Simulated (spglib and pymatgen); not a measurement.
The cell below is in an arbitrary setting: basis, origin, orientation and order of atoms are not standard.

```yaml
crystal:
  lattice:
    - [4.93934, 10.39602, 1.81078]
    - [-3.13448, -5.19220, 0.87470]
    - [-1.41267, -10.91204, -0.49199]
  atoms:
    - { symbol: Co, position: [0.08457, 0.48467, 0.96321] }
    - { symbol: Co, position: [0.08457, 0.48467, 0.46321] }
    - { symbol: La, position: [0.58457, 0.48467, 0.71321] }
    - { symbol: P, position: [0.58457, 0.48467, 0.36286] }
    - { symbol: P, position: [0.58457, 0.48467, 0.06356] }
```

Problem. Determine the space group and list the independent atoms.

Solution. Tetragonal, point group 4/mmm, Pearson symbol tI10; the primitive cell holds 5 atoms. Sites, in one of the equivalent choices of origin:

Space group I4/mmm (No. 139); a = b = 3.800 Å, c = 11.014 Å, α = β = γ = 90.00°

| atom | site | symmetry | x | y | z |
|---|---|---|---|---|---|
| La | 2a | 4/mmm | 0.0000 | 0.0000 | 0.0000 |
| Co | 4d | -4m2 | 0.0000 | 0.5000 | 0.2500 |
| P | 4e | 4mm | 0.0000 | 0.0000 | 0.3504 |

Structure: Materials Project mp-4402, relaxed with DFT. (spglib and pymatgen; tolerance 0.01 Å.)
